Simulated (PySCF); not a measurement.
Gas-phase reaction: CrO₃ + F₂O = CrO₂F₂ + O₂

Method: PySCF energies plus ideal-gas RRHO corrections (1 bar). S°(298 K) at PBE0/def2-TZVP differs from the NASA 1993 table for CrO₃ (+11 J/mol/K); whether the harmonic model or the table's entry is off was not settled. † marks an energy on the PBE0/def2-TZVP geometry and frequencies; other levels use their own. MP2 freezes the core. 6-31G* has spherical d functions here. Open shells (unrestricted): O₂ (multiplicity 3); the rest are closed-shell singlets. MP2 isn't extrapolated to the basis-set limit; its ΔH°(298 K) is -658.0 kJ in def2-SVP and -595.5 kJ in def2-TZVPP. The harmonic model lacks anharmonicity and excited electronic states, which grow with temperature; levels with a mode under 35 cm⁻¹ are left out. Strong static correlation: CrO₃.

```csv
level,"ΔE electronic, kJ","ΔH°(298 K), kJ","ΔS°(298 K), J/K","ΔG°(1800 K), kJ"
HF/6-31G*,-739,-735,-22,-702
HF/def2-TZVP†,-725,-722,-16,-701
M06-2X/def2-TZVP†,-603,-600,-16,-579
MP2/def2-TZVPP†,-598,-595,-16,-574
r2SCAN/def2-TZVP†,-614,-611,-16,-590
LDA/def2-TZVP†,-566,-563,-16,-542
ωB97M-V/def2-TZVP†,-588,-585,-16,-564
```
ΔH° is lowest at HF/6-31G* and highest at LDA/def2-TZVP†. No reference value is set beside these.
